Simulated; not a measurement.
Some atoms of an NVE trajectory of Li2O (antifluorite type), a model cell with F and charge-balancing vacancies on random sites, cell Li60O28F4, begun in the crystal structure [in the run: it stayed crystalline; mean temperature 686 K (target 700 K); density 1.83 g/cm³, volume +8 % from the start crystal's]; time step 1.5 fs, velocity Verlet. Level of theory: PBE (plane waves, PAW). On the run's last frame a denser k-mesh moved the forces by 0.003 eV/Å rms, the static pressure by -0.02 GPa and the free energy by -1 meV/atom, which is about how far such values are converged.

```csv
atom,mass (u),x y z (Å),v (Å/fs),F (eV/Å)
Li6,6.940,3.21239 1.15586 1.72596,0.014981 -0.000851 0.024181,-0.0286 -0.3310 0.2553
O9,15.999,-0.27587 -0.00818 0.86497,-0.005420 0.004055 -0.005389,0.1926 0.2179 -0.2342
Li37,6.940,0.86296 5.76880 9.42655,-0.007727 -0.014409 0.000656,-0.2135 0.4037 -0.6414
Li60,6.940,5.46683 1.33089 6.44441,-0.008443 -0.000630 -0.016910,-0.5004 0.0417 0.5437
Li83,6.940,5.49145 6.15961 6.60730,0.005876 -0.001121 -0.006903,-0.3708 -0.3041 0.0042
O91,15.999,6.76639 4.88619 7.80931,0.004242 0.003350 0.001768,0.3506 -0.7303 0.2111
```

Question: Give their positions one step later.

Answer: x' = x + vΔt + FΔt²/(2m), with 1 eV/(Å·u) = 0.0096485 Å/fs².
| atom | x' y' z' (Å) |
|---|---|
| Li6 | 3.23482 1.15407 1.76263 |
| O9 | -0.28387 -0.00195 0.85673 |
| Li37 | 0.85103 5.74781 9.42653 |
| Li60 | 5.45338 1.33001 6.41989 |
| Li83 | 5.49968 6.15746 6.59695 |
| O91 | 6.77299 4.89072 7.81211 |
